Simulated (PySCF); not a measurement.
Gas-phase reaction: AlCH3 + 4 C4H6 (butadiene) → AlH(CH3)2 + 5 C3H4 (allene)

Method: PySCF energies plus ideal-gas RRHO corrections (1 bar). † marks an energy on the PBE0/def2-TZVP geometry and frequencies; other levels use their own. MP2 and CCSD(T) freeze the core. 6-31G* has spherical d functions here. All species are closed-shell singlets. B3LYP is the form with VWN-RPA correlation. AlCH3, AlH(CH3)2: computed as isolated molecules; such fragments, hydroxides, amides, oligomers or adducts are transient or little studied in the gas. MP2 isn't extrapolated to the basis-set limit. CCSD(T) isn't extrapolated to the basis-set limit.

```tsv
level	ΔH°(298 K), kJ
B3LYP/6-31G*	(withheld)
BLYP/def2-TZVP†	235
CCSD(T)/def2-TZVPP†	327
M06-2X/def2-TZVP†	(withheld)
MP2/def2-SVP†	367
PBE0/def2-QZVP†	(withheld)
r2SCAN/def2-TZVP†	273
```

Q: Some entries are withheld; supply them.

A: 
- B3LYP/6-31G*, ΔH°(298 K), kJ: 304
- M06-2X/def2-TZVP†, ΔH°(298 K), kJ: 290
- PBE0/def2-QZVP†, ΔH°(298 K), kJ: 303
